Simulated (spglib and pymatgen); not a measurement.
# NaHSO$_{4}$ structure problem

Space group P2₁/c (No. 14); a = 5.188 Å, b = 7.603 Å, c = 9.472 Å, α = γ = 90.00°, β = 112.36°

```json
[
 {"atom": "Na", "site": "4e", "symmetry": "1", "x": "0.0131", "y": "0.9907", "z": "0.2985"},
 {"atom": "H", "site": "4e", "symmetry": "1", "x": "0.3806", "y": "0.0385", "z": "0.1270"},
 {"atom": "S", "site": "4e", "symmetry": "1", "x": "0.4045", "y": "0.7737", "z": "0.0638"},
 {"atom": "O", "site": "4e", "symmetry": "1", "x": "0.3014", "y": "0.2568", "z": "0.3344"},
 {"atom": "O", "site": "4e", "symmetry": "1", "x": "0.6335", "y": "0.1701", "z": "0.0920"},
 {"atom": "O", "site": "4e", "symmetry": "1", "x": "0.2779", "y": "0.9287", "z": "0.1335"},
 {"atom": "O", "site": "4e", "symmetry": "1", "x": "0.2364", "y": "0.6201", "z": "0.0621"}
]
```

Primitive lattice vectors (Å):
```
 5.1883   0.0000   0.0000
 0.0000   7.6030   0.0000
-3.6030   0.0000   8.7600
```

### Question
Compute the reciprocal basis b1, b2, b3 (a_i·b_j = 2π δ_ij).

### Answer
rows in 1/Å:
```
1.2110  0.0000  0.4981
0.0000  0.8264  0.0000
0.0000  0.0000  0.7173
```

Zone volume 0.7178 Å⁻³.

### Question
How many irreducible k-points remain of a Γ-centred 5×3×3 mesh, with time reversal?

### Answer
16 of 45.

Coordinates from mp-634378 of the Materials Project (computed, not measured). Analysis: spglib and pymatgen, 0.01 Å.
